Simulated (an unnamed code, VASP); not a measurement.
## HC3 (armchair C ribbon N=6 H edges) in two plane-wave programs

Aim: how closely do two programs agree when they are given the same cell, functional and k mesh? The cell is taken from a series of runs on this material, whose earlier steps may have relaxed, scaled, displaced or heated it; both programs get it as it stands.

Program: the unnamed code. Level of theory: plane waves, with VASP 6.6.1 beside it; PBE. Results are calculated unless marked as measured.

## (1) The structure

The cell holds 16 atoms: 12 C and 4 H. Cell: a = 15.002 Å, b = 7.000 Å, c = 4.312 Å, α = 90.0°, β = 90.0°, γ = 90.0°. Vacuum lies along a and b. The structure's axis is c.

## (2) the unnamed code: single point, PBE

The unnamed code runs on its default PAW (the set named soft_2) files.

A single point takes one fixed geometry, so differences don't come from the geometry; what else differs is listed under the comparison.

input.yaml reads:

```yaml
crystal:
  lattice:
    - [15.002, 0.0, 0.0]
    - [0.0, 7.0, 0.0]
    - [0.0, 0.0, 4.3118180456]
  atoms:
    - { symbol: C, position: [0.29686514, 0.5, 0.007077217] }
    - { symbol: C, position: [0.458616974, 0.5, 0.000435014] }
    - { symbol: C, position: [0.623195473, 0.5, 0.998311299] }
    - { symbol: C, position: [0.29686514, 0.5, 0.326256117] }
    - { symbol: C, position: [0.458616974, 0.5, 0.332898319] }
    - { symbol: C, position: [0.623195473, 0.5, 0.335022034] }
    - { symbol: H, position: [0.767085743, 0.5, 0.388178093] }
    - { symbol: H, position: [0.232914257, 0.5, 0.44515524] }
    - { symbol: C, position: [0.376804527, 0.5, 0.498311299] }
    - { symbol: C, position: [0.541383026, 0.5, 0.500435014] }
    - { symbol: C, position: [0.70313486, 0.5, 0.507077217] }
    - { symbol: C, position: [0.376804527, 0.5, 0.835022034] }
    - { symbol: C, position: [0.541383026, 0.5, 0.832898319] }
    - { symbol: C, position: [0.70313486, 0.5, 0.826256117] }
    - { symbol: H, position: [0.232914257, 0.5, 0.888178093] }
    - { symbol: H, position: [0.767085743, 0.5, 0.94515524] }
kpoints:
  mp_grid: { grid: [1, 1, 19] }
  band_path: { path: ["Γ", Z], npoints: 90 }
scf:
  occupations: { method: fermi_dirac, width: 0.05 }
hamiltonian:
  xc: pbe
output:
  dos: { e_range: [-5, 4] }
  write_potential: true
  write_density: true
  volumetric_format: npy
```

Launch:

```
dft run input.yaml --threads 4 --pin off --max-ram 16384MiB --backend cpu --events-out ev --progress --plain --runs-dir out
```

Numbers of over 12 decimals in the logs are rounded to 6 here.

The program printed:

```text
Engine: dft, aarch64-unknown-linux-gnu
Pseudopotentials: kind: paw
Pseudopotential: C, paw, valence charge 4, recommended cutoff 420 eV (normal), C.paw
Pseudopotential: H, paw, valence charge 1, recommended cutoff 420 eV (normal), H.paw
Functional definition: PBE
  parameter kappa = 0.804
  parameter beta = 0.066725
  exchange = pbe_x(kappa = kappa, mu = beta*pi^2/3)
  correlation = pbe_c(beta = beta)
Crystal: 16 atoms, lattice volume = 452.801 Å³
Basis set: ecut = 420 eV, 8831 PW (Γ)
Bands: 42, of which v1, the nominal top of the filled ones, is band 26 counted from 1 (25 counted from 0)
Symmetry: 8 space group operations
Space group: Pmma (ITA 51), of the structure as read, at distance tolerance 7.7e-5 Å
k-points: 10 of 19
Non-local potential: C, projectors of the file, l = 0: 2, l = 1: 2, l = 2: 1
Non-local potential: H, projectors of the file, l = 0: 2, l = 1: 1
PAW form: soft (Blöchl's): semilocal exchange-correlation on the pseudo side does not see the compensation charge
PAW one-centre angular grid: C, 110 points (default); XC on 64 Gauss nodes
PAW one-centre angular grid: H, 110 points (default); XC on 64 Gauss nodes
Initial density: superposition of atomic densities (neutral atoms: chi_scale 0, normalization atom), corrected by the library's trained network
Initial wavefunctions: pseudopotential atomic-orbital guess
Functional: x = pbe(κ = 0.804, μ = 0.219515), c = pbe(β = 0.066725)
SCF iter   1: F=—  HF=-3074.581015 eV  |F-HF|=—  |Δ(HF+E_count)|=         —  Δρ=2.49e-3  dr2=1.05e-1  ethr=1.77e-3  ⟨swp⟩=9.6  Hψ=2494  notcnv=0  defer=55
preconditioner: auto → Resta (q_TF=auto, 1.902 Å⁻¹)  ε∞=1.8  [insulator: Δε(μ)=1.132 eV  Ē_g=13.918 eV  σ=0.050 eV  W_gap=1.00  n_scr=54 (ndim 8)  ℏωp=12.6 eV  f_vac=0.644  D(μ)=0.00/eV (n_scr^D=0)  ε∞_Penn≈1.8  vacuum switching on, ρ_ref=1.4e-2 e/Å³]
SCF iter   2: F=—  HF=-3074.561165 eV  |F-HF|=—  |Δ(HF+E_count)|=   1.99e-2  Δρ=1.96e-3  dr2=2.71e-2  ethr=2.02e-4  ⟨swp⟩=2.7  Hψ=719  notcnv=0  defer=91
SCF iter   3: F=—  HF=-3074.556833 eV  |F-HF|=—  |Δ(HF+E_count)|=   4.33e-3  Δρ=8.40e-4  dr2=3.27e-3  ethr=5.21e-5  ⟨swp⟩=2.0  Hψ=563  notcnv=0  defer=91
SCF iter   4: F=—  HF=-3074.557628 eV  |F-HF|=—  |Δ(HF+E_count)|=   7.95e-4  Δρ=2.56e-4  dr2=2.81e-4  ethr=6.30e-6  ⟨swp⟩=2.1  Hψ=609  notcnv=0  defer=91
SCF iter   5: F=—  HF=-3074.557955 eV  |F-HF|=—  |Δ(HF+E_count)|=   3.27e-4  Δρ=6.75e-5  dr2=2.01e-5  ethr=5.41e-7  ⟨swp⟩=2.2  Hψ=631  notcnv=0  defer=91
SCF iter   6: F=—  HF=-3074.557999 eV  |F-HF|=—  |Δ(HF+E_count)|=   4.42e-5  Δρ=2.26e-5  dr2=1.68e-6  ethr=3.87e-8  ⟨swp⟩=2.0  Hψ=637  notcnv=0  defer=91
SCF iter   7: F=-3074.557999 eV  HF=-3074.557999 eV  |F-HF|=7.10e-8  |Δ(HF+E_count)|=   4.42e-7  Δρ=4.35e-6  dr2=4.81e-8  ethr=1.92e-10  ⟨swp⟩=19.9  Hψ=2810  notcnv=0
SCF 1 converged in 7 iterations: F = -3074.557999 eV  dr2 = 4.81e-8
  greatest PAW one-centre occupation: 0.677 electrons in one spin orbital (limit 2), on the C atom at site 13 (counted from 0), in its partial waves of l = 0
NSCF: frozen V_eff on 91 k-points
WARN: The output density's exchange-correlation potential varies sharply where the density is thin. Do not read a vacuum level from v_tot or v_xc, or from such a field of the output density. On a cell that repeats whose density bears no net charge and no dipole along the vacuum's axis use v_es (v_loc + v_h of the components); under efield.dipole_correction with no amplitude use v_es + v_field, which holds any externa [...]
SCF converged after 7 iterations
Free energy (F): -3074.557999 eV
Harris-Foulkes:  -3074.557999 eV  (|F-HF|=7.10e-8)
Internal energy: -3074.557997 eV  (E = F + TS)
E sigma→0 (E₀):  -3074.557998 eV
Entropy (-TS):   -0.000002 eV (-0.000 meV/atom)
Fermi energy:    -1.155973 eV
--- Per-component energies (eV) ---
  E_band       = -517.251003
  E_kinetic    = 1142.179765
  E_local      = -9699.738144  (includes V_loc(G=0)·N_el)
  E_nonlocal   = 334.701294
  E_hartree    = 4273.537332
  E_xc         = -610.394872
  E_vxc        = -757.151473  (∫ρ·V_xc dr)
  E_paw        = -1194.290713  (= ΣΔE_a)
  E_vpaw       = -84.304694  (= ΣTr[D̂ρ^β])
  E_aug_tail   = -0.005428  (compensation charges beyond the density's cutoff)
  E_ewald      = 2679.452769
  E_smearing   = -0.000002  (= −TS)
  E_closure    = 0.000000  (closes the sum)
  Σ components = -3074.557999   (vs F -3074.557999, Δ=0.00e0)
--- Band table (eV; the first three rows and the last of 10) ---
  k-point 0: bands = [... 22 lower, -4.5049, -3.0502, -2.7491, -1.7122, -0.5997, 0.4168, 0.5620, 1.5529, ... 12 higher]
  k-point 1: bands = [... 22 lower, -4.5405, -3.1584, -2.7593, -1.9019, -0.4105, 0.5427, 0.5533, 1.5743, ... 12 higher]
  k-point 2: bands = [... 22 lower, -4.6433, -3.4419, -2.7925, -2.2909, -0.0220, 0.5302, 0.8820, 1.6384, ... 12 higher]
  k-point 9: bands = [... 22 lower, -5.5316, -5.2159, -3.9677, -3.7713, 1.0264, 1.2547, 3.0836, 3.2709, ... 12 higher]
```

The job ended after 17 s (4 threads of Arm Neoverse V2, shared host; peak memory 1.2 GiB).

## (3) VASP: single point, PBE

The same cell, functional, mesh and smearing now go to VASP, with its own data sets.

Lines of VASP's logs that name or quote its potential files are left out.

INCAR reads:

```
SYSTEM = HC3
PREC = Accurate
ENCUT = 520
EDIFF = 1E-06
NELM = 120
ISMEAR = -1
SIGMA = 0.05
LREAL = .FALSE.
ALGO = Normal
GGA = PE
NBANDS = 42
LORBIT = 11
LWAVE = .FALSE.
LCHARG = .FALSE.
ISIF = 2
LASPH = .TRUE.
GGA_COMPAT = .FALSE.
EFERMI = MIDGAP
KPAR = 4
```

POSCAR reads:

```
HC3
1.0
   15.0020000000      0.0000000000      0.0000000000
    0.0000000000      7.0000000000      0.0000000000
    0.0000000000      0.0000000000      4.3118180456
C H
12 4
Direct
    0.2968651400      0.5000000000      0.0070772165
    0.4586169740      0.5000000000      0.0004350140
    0.6231954730      0.5000000000      0.9983112990
    0.2968651400      0.5000000000      0.3262561165
    0.4586169740      0.5000000000      0.3328983190
    0.6231954730      0.5000000000      0.3350220340
    0.3768045270      0.5000000000      0.4983112990
    0.5413830260      0.5000000000      0.5004350140
    0.7031348600      0.5000000000      0.5070772165
    0.3768045270      0.5000000000      0.8350220340
    0.5413830260      0.5000000000      0.8328983190
    0.7031348600      0.5000000000      0.8262561165
    0.7670857430      0.5000000000      0.3881780930
    0.2329142570      0.5000000000      0.4451552400
    0.2329142570      0.5000000000      0.8881780930
    0.7670857430      0.5000000000      0.9451552400
```

KPOINTS reads:

```
Automatic mesh
0
Gamma
1 1 19
0 0 0
```

Potentials, in the order of the species: C and H (PBE family, release 64).

Launch:

```
mpirun -np 4 vasp_std
```

The program printed:

```text
[banner, memory and clock lines left out]
running    4 mpi-ranks, on    1 nodes
 distrk:  each k-point on    1 cores,    4 groups
 distr:  one band on    1 cores,    1 groups

 POSCAR found type information on POSCAR C H
 POSCAR found :  2 types and      16 ions
 LDA part: xc-table for (Slater+PW92), standard interpolation
 POSCAR, INCAR and KPOINTS ok, starting setup
 FFT: planning ... GRIDC
 FFT: planning ... GRID_SOFT
 FFT: planning ... GRID
 WAVECAR not read
 entering main loop
       N       E                     dE             d eps       ncg     rms          rms(c)
DAV:   1     0.385536096309E+03    0.38554E+03   -0.19998E+04   848   0.953E+02
DAV:   2    -0.691716625271E+02   -0.45471E+03   -0.42809E+03  1240   0.228E+02
DAV:   3    -0.132549672425E+03   -0.63378E+02   -0.63061E+02  1072   0.903E+01
DAV:   4    -0.134260835869E+03   -0.17112E+01   -0.17068E+01  1088   0.186E+01
DAV:   5    -0.134311233508E+03   -0.50398E-01   -0.50330E-01  1240   0.294E+00    0.170E+01
DAV:   6    -0.126705024501E+03    0.76062E+01   -0.83125E+00  1046   0.109E+01    0.967E+00
DAV:   7    -0.124114819994E+03    0.25902E+01   -0.74591E+00  1062   0.101E+01    0.317E+00
DAV:   8    -0.124023718535E+03    0.91101E-01   -0.35030E-01  1096   0.241E+00    0.945E-01
DAV:   9    -0.123997540999E+03    0.26178E-01   -0.32132E-02  1038   0.983E-01    0.271E-01
DAV:  10    -0.123996810737E+03    0.73026E-03   -0.10573E-02   976   0.447E-01    0.152E-01
DAV:  11    -0.123999914977E+03   -0.31042E-02   -0.48214E-03   944   0.335E-01    0.810E-02
DAV:  12    -0.124002083578E+03   -0.21686E-02   -0.31915E-03   872   0.209E-01    0.390E-02
DAV:  13    -0.124004282530E+03   -0.21990E-02   -0.22252E-04  1028   0.714E-02    0.206E-02
DAV:  14    -0.124006250125E+03   -0.19676E-02   -0.11377E-04   918   0.515E-02    0.139E-02
DAV:  15    -0.124007027783E+03   -0.77766E-03   -0.79172E-05   962   0.334E-02    0.731E-03
DAV:  16    -0.124007343799E+03   -0.31602E-03   -0.49800E-05   922   0.226E-02    0.474E-03
DAV:  17    -0.124007390763E+03   -0.46964E-04   -0.47459E-06   908   0.106E-02    0.114E-03
DAV:  18    -0.124007400320E+03   -0.95564E-05   -0.99254E-07   718   0.433E-03    0.940E-04
DAV:  19    -0.124007405613E+03   -0.52936E-05   -0.60352E-07   694   0.270E-03    0.290E-04
DAV:  20    -0.124007406456E+03   -0.84304E-06   -0.98932E-08   806   0.118E-03
   1 F= -.12400741E+03 E0= -.12400741E+03  d E =-.200020E-05
```

From OUTCAR (step 3):

```text
ion  position               nearest neighbor table
   1  0.297  0.500  0.007-  15 1.09   4 1.38  10 1.41
   2  0.459  0.500  0.000-  10 1.42   5 1.43  11 1.44
   3  0.623  0.500  0.998-  12 1.41  11 1.42   6 1.45
   4  0.297  0.500  0.326-  14 1.09   1 1.38   7 1.41
   5  0.459  0.500  0.333-   7 1.42   2 1.43   8 1.44
   6  0.623  0.500  0.335-   9 1.41   8 1.42   3 1.45
   7  0.377  0.500  0.498-   4 1.41   5 1.42  10 1.45
   8  0.541  0.500  0.500-   6 1.42  11 1.43   5 1.44
   9  0.703  0.500  0.507-  13 1.09  12 1.38   6 1.41
  10  0.377  0.500  0.835-   1 1.41   2 1.42   7 1.45
  11  0.541  0.500  0.833-   3 1.42   8 1.43   2 1.44
  12  0.703  0.500  0.826-  16 1.09   9 1.38   3 1.41
  13  0.767  0.500  0.388-   9 1.09
  14  0.233  0.500  0.445-   4 1.09
  15  0.233  0.500  0.888-   1 1.09
  16  0.767  0.500  0.945-  12 1.09

  LATTYP: Found a simple orthorhombic cell.
 ALAT       =     4.3118180456
 B/A-ratio  =     1.6234451282
 C/A-ratio  =     3.4792748306

 Subroutine GETGRP returns: Found  8 space group operations
 (whereof  2 operations were pure point group operations)

The static configuration has the point symmetry C_1h.
 The point group associated with its full space group is D_2h.

 Found     10 irreducible k-points:

   k-points           NKPTS =     10   k-points in BZ     NKDIM =     10   number of bands    NBANDS=     42

   dimension x,y,z NGX =   112 NGY =   54 NGZ =   32
   dimension x,y,z NGXF=   224 NGYF=  108 NGZF=   64

   ENCUT  =  520.0 eV  38.22 Ry    6.18 a.u.  27.89 13.02  8.02*2*pi/ulx,y,z

   NELECT =      52.0000    total number of electrons

 k-points in reciprocal lattice and weights: Automatic mesh
   0.00000000  0.00000000  0.00000000       0.053
   0.00000000  0.00000000  0.05263158       0.105
   0.00000000  0.00000000  0.10526316       0.105
   0.00000000  0.00000000  0.15789474       0.105
   0.00000000  0.00000000  0.21052632       0.105
   0.00000000  0.00000000  0.26315789       0.105
   0.00000000  0.00000000  0.31578947       0.105
   0.00000000  0.00000000  0.36842105       0.105
   0.00000000  0.00000000  0.42105263       0.105
   0.00000000  0.00000000  0.47368421       0.105

 average (electrostatic) potential at core
       1 -56.7914       2 -57.0986       3 -57.0736       4 -56.7915       5 -57.0986
       6 -57.0736       7 -57.0736       8 -57.0986       9 -56.7914      10 -57.0736
      11 -57.0986      12 -56.7915      13 -40.2403      14 -40.2404      15 -40.2403
      16 -40.2404

 E-fermi :  -1.7167

 k-point     1 :       0.0000    0.0000    0.0000
  band No.  band energies     occupation
    ...
     22      -5.3271      2.00000
     23      -5.0627      2.00000
     24      -3.6101      2.00000
     25      -3.3096      2.00000
     26      -2.2728      1.99997
     27      -1.1607      0.00003
     28      -0.1459      0.00000
     29       0.0017      0.00000
     30       1.0001      0.00000
     31       1.5813      0.00000
    ...

 k-point     2 :       0.0000    0.0000    0.0526
  band No.  band energies     occupation
    ...
     22      -5.3573      2.00000
     23      -5.0980      2.00000
     24      -3.7183      2.00000
     25      -3.3197      2.00000
     26      -2.4624      2.00000
     27      -0.9713      0.00000
     28      -0.0199      0.00000
     29      -0.0071      0.00000
     30       1.0214      0.00000
     31       1.6026      0.00000
    ...

 k-point     3 :       0.0000    0.0000    0.1053
  band No.  band energies     occupation
    ...
     22      -5.4538      2.00000
     23      -5.2007      2.00000
     24      -4.0019      2.00000
     25      -3.3529      2.00000
     26      -2.8514      2.00000
     27      -0.5827      0.00000
     28      -0.0303      0.00000
     29       0.3199      0.00000
     30       1.0856      0.00000
     31       1.6660      0.00000
    ...

  Total        0.3967012      0.2008952      0.4724621      0.0000000     -0.0000000     -0.0000000
  in kB        1.4036746      0.7108412      1.6717445      0.0000000     -0.0000000     -0.0000000
  external PRESSURE =       1.2620868 kB  Pullay stress =       0.0000000 kB

  energy-cutoff  :      520.00
  volume of cell :      452.80
      direct lattice vectors                 reciprocal lattice vectors
    15.002000000  0.000000000  0.000000000     0.066657779  0.000000000  0.000000000
     0.000000000  7.000000000  0.000000000     0.000000000  0.142857143  0.000000000
     0.000000000  0.000000000  4.311818046     0.000000000  0.000000000  0.231920733

 POSITION                                       TOTAL-FORCE (eV/Angst)
 -----------------------------------------------------------------------------------
      4.45357      3.50000      0.03052        -0.021798     -0.000000     -0.019916
      6.88017      3.50000      0.00188         0.003004     -0.000000     -0.000039
      9.34918      3.50000      4.30454         0.000177      0.000000      0.013943
      4.45357      3.50000      1.40676        -0.021798      0.000000      0.019916
      6.88017      3.50000      1.43540         0.003004      0.000000      0.000039
      9.34918      3.50000      1.44455         0.000177      0.000000     -0.013943
      5.65282      3.50000      2.14863        -0.000177     -0.000000      0.013943
      8.12183      3.50000      2.15778        -0.003004     -0.000000     -0.000039
     10.54843      3.50000      2.18642         0.021798     -0.000000     -0.019916
      5.65282      3.50000      3.60046        -0.000177      0.000000     -0.013943
      8.12183      3.50000      3.59131        -0.003004     -0.000000      0.000039
     10.54843      3.50000      3.56267         0.021798     -0.000000      0.019916
     11.50782      3.50000      1.67375         0.017591     -0.000000     -0.007815
      3.49418      3.50000      1.91943        -0.017591     -0.000000      0.007815
      3.49418      3.50000      3.82966        -0.017591     -0.000000     -0.007815
     11.50782      3.50000      4.07534         0.017591     -0.000000      0.007815
 -----------------------------------------------------------------------------------
    total drift:                                0.000000     -0.000000      0.000070

  FREE ENERGIE OF THE ION-ELECTRON SYSTEM (eV)
  ---------------------------------------------------
  free  energy   TOTEN  =      -124.0074064565 eV

  energy  without entropy=     -124.0074044563  energy(sigma->0) =     -124.00740546

 total charge
# of ion       s       p       d       tot
------------------------------------------
    1        0.870   1.783   0.000   2.653
    2        0.861   1.774   0.000   2.634
    3        0.861   1.775   0.000   2.636
    4        0.870   1.783   0.000   2.653
    5        0.861   1.774   0.000   2.634
    6        0.861   1.775   0.000   2.636
    7        0.861   1.775   0.000   2.636
    8        0.861   1.774   0.000   2.634
    9        0.870   1.783   0.000   2.653
   10        0.861   1.775   0.000   2.636
   11        0.861   1.774   0.000   2.634
   12        0.870   1.783   0.000   2.653
   13        0.652   0.047   0.000   0.698
   14        0.652   0.047   0.000   0.698
   15        0.652   0.047   0.000   0.698
   16        0.652   0.047   0.000   0.698
--------------------------------------------------
tot         12.974  21.516   0.000  34.490

[... 3 further parts left out ...]
```

## (4) Side by side

Known differences besides the potentials themselves: the cutoff is 420 eV in the unnamed code and 520 eV in VASP. Total energies have different zeros and are not compared.

Compared:

```
              quantity  unnamed  VASP  difference
gap on the k mesh (eV)   1.112  1.112       0.000
```

A gap on the mesh is an upper bound, since the band edges may lie between its points.

## (5) Summary of results

```
difference in gap on the k mesh (single point, PBE) : 3.7e-4 eV
```

In words: The difference in gap on the k mesh is 3.7e-4 eV (single point, PBE), within the 0.08 eV picked in this series as the mark of a large difference. 5 further pairs of this series are not shown here. How closely two codes agree says nothing of how well the functional describes the real material.

[Lines on the potential files, build, host, timing and source positions are cut from VASP's logs without a mark.]

[Logs are printed without paths, hosts, clocks, repeated set-up lines and the standing remarks that a program may print on its own settings, such as how far it seeks lower states.]

[Hosts, paths, dates, database ids (printed as entryN), source tags and the programs' standing remarks are cut or masked in the printed files.]

[VASP runs that did not converge can be left out without a line of their own.]
